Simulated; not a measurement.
Troubleshooting the program: a failed run on Rb2YInF6 (Fm-3m, 10 atoms in the cell). The aim is a self-consistent single point with DFT, LDA (PW92), plane waves, default PAW files made with PBE.

Cell that was meant: a = 6.4439 Å, b = 6.4439 Å, c = 6.4439 Å, α = 60.00°, β = 60.00°, γ = 60.00°.

Part of the input:

```yaml
    - [4.55652900, 0.00000000, 4.55652900]
    - [4.55652900, 4.55652900, 0.00000000]
  atoms:
    - { symbol: Rb, pos: [0.25000000, 0.25000000, 0.25000000] }
    - { symbol: Rb, position: [0.75000000, 0.75000000, 0.75000000] }
    - { symbol: In, position: [0.50000000, 0.50000000, 0.50000000] }
    - { symbol: Y, position: [0.00000000, 0.00000000, 0.00000000] }
```

Output (repeated stretches shortened):

```
Error: YAML parse error: error: line 8 column 21: unknown field `pos`, expected one of symbol, position, position_ang, spin, spin_axis, wyckoff
  --> <input>:8:21
   |
 6 |     - [4.55652900, 4.55652900, 0.00000000]
 7 |   atoms:
 8 |     - { symbol: Rb, pos: [0.25000000, 0.25000000, 0.25000000] }
   |                     ^ unknown field `pos`, expected one of symbol, position, position_ang, spin, spin_axis, wyckoff
 9 |     - { symbol: Rb, position: [0.75000000, 0.75000000, 0.75000000] }
10 |     - { symbol: In, position: [0.50000000, 0.50000000, 0.50000000] }
   |
```

Q: From the messages shown, name the fault and mend the input.

A: The program does not know the word pos. To fix it, write position. The program stopped before any SCF iteration.

An input that runs soundly differs in these lines (not the only fix; some lines may just follow from the change or write a value another way):
```diff
-    - { symbol: Rb, pos: [0.25000000, 0.25000000, 0.25000000] }
+    - { symbol: Rb, position: [0.25000000, 0.25000000, 0.25000000] }
```

With that input, the run converged in 7 iterations: free energy E − TS (on the zero of these files) -20318.7174 eV; top of the valence band (on the code's own zero) 7.27 eV; gap on the k-point mesh 1.80 eV; pressure -1.17 GPa; largest force (vector length) 2.483 eV/Å (DFT, LDA (PW92), plane waves, default PAW files made with PBE).

On the sound input: the starting cell was generated: these elements placed on a structure prototype, without a prior relaxation; it need not be a known phase or ordering of this composition. Its lattice was rescaled by a random factor within 2.5 % of one. Forces in this geometry exceed 1 eV/Å. The program's pressure includes its estimate of the finite-basis (Pulay) stress. Without the estimate this run gives -1.72 GPa.
